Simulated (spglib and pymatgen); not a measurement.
```cif
data_Fe2Ir6
_chemical_formula_sum 'Fe2 Ir6'
_space_group_name_H-M_alt 'P63/mmc'
_space_group_IT_number 194
_space_group_name_Hall '-P 6c 2c'
_cell_length_a 5.40657
_cell_length_b 5.40657
_cell_length_c 4.30886
_cell_angle_alpha 90.000
_cell_angle_beta 90.000
_cell_angle_gamma 120.000
loop_
_atom_site_label
_atom_site_type_symbol
_atom_site_symmetry_multiplicity
_atom_site_Wyckoff_symbol
_atom_site_fract_x
_atom_site_fract_y
_atom_site_fract_z
_atom_site_occupancy
Fe1 Fe 2 d 0.66667 0.33333 0.25000 1
Ir1 Ir 6 h 0.16993 0.33986 0.25000 1
```

**Question.** Decompose the zone-centre vibrations into irreducible representations and say which are IR or Raman active.

**Answer.** Point group 6/mmm, 8 atoms in the primitive cell, 24 modes. Γ = A1g + A2g + 2B1g + E1g + 3E2g + 2A2u + B1u + B2u + 3E1u + E2u. Acoustic: A2u + E1u. IR active: A2u + 2E1u. Raman active: A1g + E1g + 3E2g. Silent: A2g + 2B1g + B1u + B2u + E2u. (Labels as in phonopy's character tables, standard setting.)

Structure: Materials Project mp-1184374, relaxed with DFT. By spglib and pymatgen, symprec 0.01 Å.
